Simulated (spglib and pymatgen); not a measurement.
## Ta₃W: one structure

Ta3W: cubic, a = 6.5343 Å, b = 6.5343 Å, c = 6.5343 Å, α = 90.00°, β = 90.00°, γ = 90.00°.

Compute d for (322) and (3 -1 1) and their interplanar angle.

d(322) = 1.585 Å, d(3 -1 1) = 1.970 Å, angle between normals 48.8°; both lie in the zone [4 3 -9].

Give the spacings of the planes (1 -1 2) and (212) and the angle between them.

d(1 -1 2) = 2.668 Å, d(212) = 2.178 Å, angle between normals 47.1°; both lie in the zone [-4 2 3].

Compute d for (-2 0 3) and (322) and their interplanar angle.

d(-2 0 3) = 1.812 Å, d(322) = 1.585 Å, angle between normals 90.0°; both lie in the zone [-6 13 -4].

The structure is the DFT-relaxed one (GGA, GGA+U or r2SCAN) of Materials Project entry mp-1187206. By spglib and pymatgen, symprec 0.01 Å.
